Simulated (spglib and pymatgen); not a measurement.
```xyz
8
Lattice="1.6298 0.9410 10.6282 -1.6298 0.9410 10.6282 0.0000 -1.8819 10.6282" Properties=species:S:1:pos:R:3 pbc="T T T"
Hf     0.0000     0.0000    27.8817
Hf     0.0000     0.0000     4.0029
Hf     0.0000     0.0000    11.9954
Hf     0.0000     0.0000    19.8892
C      0.0000     0.0000     8.0295
C      0.0000     0.0000    23.8551
C      0.0000     0.0000    15.9423
N      1.6298     0.9410    10.6282
```

**Question.** Determine the space group and list the independent atoms.

**Answer.** Trigonal, point group -3m, Pearson symbol hR8; the primitive cell holds 8 atoms. Sites, in one of the equivalent choices of origin:

Space group R-3m, hexagonal axes (No. 166); a = b = 3.260 Å, c = 31.885 Å, α = β = 90.00°, γ = 120.00°

| atom | site | symmetry | x | y | z |
|---|---|---|---|---|---|
| Hf | 6c | 3m | 0.0000 | 0.0000 | 0.1255 |
| Hf | 6c | 3m | 0.0000 | 0.0000 | 0.3762 |
| C | 6c | 3m | 0.0000 | 0.0000 | 0.2518 |
| C | 3b | -3m | 0.0000 | 0.0000 | 0.5000 |
| N | 3a | -3m | 0.0000 | 0.0000 | 0.0000 |

Structure: Materials Project mp-1224399, relaxed with DFT. (spglib and pymatgen; tolerance 0.01 Å.)
